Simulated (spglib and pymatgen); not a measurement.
The cell below is in an arbitrary setting: basis, origin, orientation and order of atoms are not standard.

```
CELL_PARAMETERS angstrom
      3.98752    -0.03401    -1.89960
     -1.89980    -0.11826    -3.98582
      2.03420    11.56326    -6.20753
ATOMIC_POSITIONS crystal
  Mn 0.14707 0.17299 0.21847
  Mn 0.64707 0.67299 0.21847
  Sb 0.14707 0.17299 0.71847
  Sb 0.00598 0.53190 0.35956
  Sb 0.78816 0.31408 0.07738
  Sb 0.64707 0.67299 0.71847
  Sr 0.38012 0.90604 0.48542
  Sr 0.41402 0.93994 0.95152
```

Q: Determine the space group and list the independent atoms.

A: Tetragonal, point group 4/mmm, Pearson symbol tP8; the primitive cell holds 8 atoms. Sites, in one of the equivalent choices of origin:

Space group P4/nmm, origin choice 1 (No. 129); a = 4.4170 Å, b = 4.4170 Å, c = 11.7201 Å, α = 90.00°, β = 90.00°, γ = 90.00°

```
atom  site  symmetry       x       y       z
----  ----  --------  ------  ------  ------
Sr      2c       4mm  0.0000  0.5000  0.2331
Mn      2b      -4m2  0.5000  0.5000  0.5000
Sb      2a      -4m2  0.0000  0.0000  0.0000
Sb      2c       4mm  0.5000  0.0000  0.3589
```

Structure: Materials Project mp-1079721, relaxed with DFT. (spglib and pymatgen; tolerance 0.01 Å.)
